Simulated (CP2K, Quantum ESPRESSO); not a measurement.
A Quantum ESPRESSO input for a self-consistent single point of ScAl (P1, 2 atoms in the cell) (DFT, PBEsol, plane waves, SSSP 1.1.2 precision (PBE) pseudopotentials):

```fortran
&CONTROL
    calculation = 'scf'
    prefix = 'ScAl'
    outdir = './out'
    pseudo_dir = './'
    tprnfor = .true.
    tstress = .true.
/
&SYSTEM
    ibrav = 0
    nat = 2
    ntyp = 2
    ecutwfc = 65
    ecutrho = 585
    occupations = 'smearing'
    smearing = 'gaussian'
    degauss = 0.0147
    input_dft = 'pbesol'
/
&ELECTRONS
    conv_thr = 1.0e-11
/
ATOMIC_SPECIES
Sc    44.9559  Sc.pbe-spn-kjpaw_psl.0.2.3.UPF
Al    26.9815  Al.pbe-n-kjpaw_psl.1.0.0.UPF
ATOMIC_POSITIONS {angstrom}
Sc    1.6968768552    1.6541745207    1.6991518414
Al   -0.0117018552    0.0310004793   -0.0139768414
K_POINTS {automatic}
9 9 9  0 0 0
CELL_PARAMETERS {angstrom}
   3.3703500000     0.0000000000     0.0000000000
   0.0000000000     3.3703500000     0.0000000000
   0.0000000000     0.0000000000     3.3703500000
```

Q: Give the CP2K input for the same structure, mesh, smearing and functional.

A: This is the input that was run; spellings and numerical settings could be chosen otherwise.

```
&GLOBAL
  PROJECT scal
  RUN_TYPE ENERGY_FORCE
  PRINT_LEVEL MEDIUM
&END GLOBAL
&FORCE_EVAL
  METHOD Quickstep
  STRESS_TENSOR ANALYTICAL
  &DFT
    BASIS_SET_FILE_NAME BASIS_MOLOPT_UCL
    POTENTIAL_FILE_NAME GTH_POTENTIALS
    &QS
      METHOD GPW
      EPS_DEFAULT 1E-10
    &END QS
    &MGRID
      CUTOFF 600
      REL_CUTOFF 50
      NGRIDS 5
    &END MGRID
    &SCF
      SCF_GUESS ATOMIC
      EPS_SCF 1E-6
      MAX_SCF 100
      ADDED_MOS 4
      &DIAGONALIZATION
        ALGORITHM STANDARD
      &END DIAGONALIZATION
      &MIXING
        METHOD BROYDEN_MIXING
        ALPHA 0.3
        NBUFFER 12
      &END MIXING
      &SMEAR ON
        METHOD GAUSSIAN
        SIGMA [eV] 0.2
      &END SMEAR
    &END SCF
    &KPOINTS
      SCHEME MONKHORST-PACK 9 9 9
    &END KPOINTS
    &XC
      &XC_FUNCTIONAL
        &PBE
          PARAMETRIZATION PBESOL
        &END PBE
      &END XC_FUNCTIONAL
    &END XC
    &PRINT
      &MO
        EIGENVALUES T
        OCCUPATION_NUMBERS T
        NDIGITS 8
        FILENAME mo
        &EACH
          QS_SCF 0
        &END EACH
        ADD_LAST NUMERIC
      &END MO
      &MULLIKEN ON
      &END MULLIKEN
    &END PRINT
  &END DFT
  &SUBSYS
    &CELL
      A 3.37035000 0.00000000 0.00000000
      B 0.00000000 3.37035000 0.00000000
      C 0.00000000 0.00000000 3.37035000
      PERIODIC XYZ
    &END CELL
    &COORD
      SCALED
      Sc       0.50347200     0.49080200     0.50414700
      Al      -0.00347200     0.00919800    -0.00414700
    &END COORD
    &KIND Sc
      BASIS_SET TZVP-MOLOPT-SR-GTH
      POTENTIAL GTH-PBE-q11
    &END KIND
    &KIND Al
      BASIS_SET TZVP-MOLOPT-SR-GTH
      POTENTIAL GTH-PBE-q3
    &END KIND
  &END SUBSYS
  &PRINT
    &FORCES ON
    &END FORCES
    &STRESS_TENSOR ON
    &END STRESS_TENSOR
  &END PRINT
&END FORCE_EVAL
```

Basis settings and potentials, where a program has them, do not carry over. This input uses DFT PBEsol, GPW, TZVP-MOLOPT-SR-GTH basis, GTH-PBE potentials (GTH_POTENTIALS).

The starting cell comes from a database of computed structures (which also holds hypothetical and non-ambient phases and stackings), without a prior relaxation at this level. Its atoms were displaced at random from the sites of space group no. 221.
